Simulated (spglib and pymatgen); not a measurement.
Eu$_{8}$C$_{4}$I$_{9}$N$_{7}$: a form to analyse

Space group P3m1 (No. 156); a = b = 10.6189 Å, c = 7.7969 Å, α = β = 90.00°, γ = 120.00°

```
atom  site  symmetry       x       y       z
----  ----  --------  ------  ------  ------
Eu      3d       .m.  0.0688  0.5344  0.1405
Eu      3d       .m.  0.2714  0.1357  0.6107
Eu      1b       3m.  0.3333  0.6667  0.5349
Eu      1a       3m.  0.0000  0.0000  0.2119
C       1b       3m.  0.3333  0.6667  0.8624
C       3d       .m.  0.1658  0.3316  0.3842
I       3d       .m.  0.5178  0.0357  0.6726
I       3d       .m.  0.1308  0.2617  0.9102
I       3d       .m.  0.4063  0.2032  0.2152
N       3d       .m.  0.1032  0.2065  0.4431
N       1b       3m.  0.3333  0.6667  0.0147
N       3d       .m.  0.2284  0.4568  0.3248
```

Primitive lattice vectors (Å):
```
10.6189   0.0000   0.0000
-5.3094   9.1962   0.0000
 0.0000   0.0000   7.7969
```

Task: Compute the reciprocal basis b1, b2, b3 (a_i·b_j = 2π δ_ij).

Result: rows in 1/Å:
```
0.5917  0.3416  0.0000
0.0000  0.6832  0.0000
0.0000  0.0000  0.8059
```

Zone volume 0.3258 Å⁻³.

Task: Reduce the Γ-centred 3×3×3 Monkhorst–Pack mesh by symmetry and time reversal: how many points are left?

Result: 7 of 27.

Structure: Materials Project mp-684011, relaxed with DFT. Worked out with spglib and pymatgen to 0.01 Å.
